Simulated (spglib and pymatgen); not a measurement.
Film: H2, P2₁2₁2₁ (No. 19), a = 7.1772 Å, b = 7.1869 Å, c = 7.2081 Å, α = β = γ = 90.00°.

Substrate: CaF2, Fm-3m (No. 225), a = b = c = 5.5160 Å, α = β = γ = 90.00°; face (001).

**Question.** Find a small coincidence cell for low-index faces of H2 on CaF2 (001), and its misfit.

**Answer.** Several could match; the one computed here: lattice matching after Zur and McGill, cells up to 250 Å², about 3 % in length and 1 % in angle, strain as put on the film; geometry alone, chemistry at the interface ignored.

```
film face  film meshes  substrate meshes  area (Å²)  side 1 (Å)  side 2 (Å)  angle (°)  strain 1 (%)  strain 2 (%)
---------  -----------  ----------------  ---------  ----------  ----------  ---------  ------------  ------------
(100)                4                13      197.8       14.06       14.06       90.0          -2.2          -2.4
(010)                4                13      197.8       14.06       14.06       90.0          -2.0          -2.4
(001)                4                13      197.8       14.06       14.06       90.0          -2.0          -2.2
(110)             none                 –          –           –           –          –             –             –
```

CaF2: Structure: Materials Project mp-2741, relaxed with DFT.

The structure is the DFT-relaxed one (GGA, GGA+U or r2SCAN) of Materials Project entry mp-730101. Worked out with spglib and pymatgen to 0.01 Å.
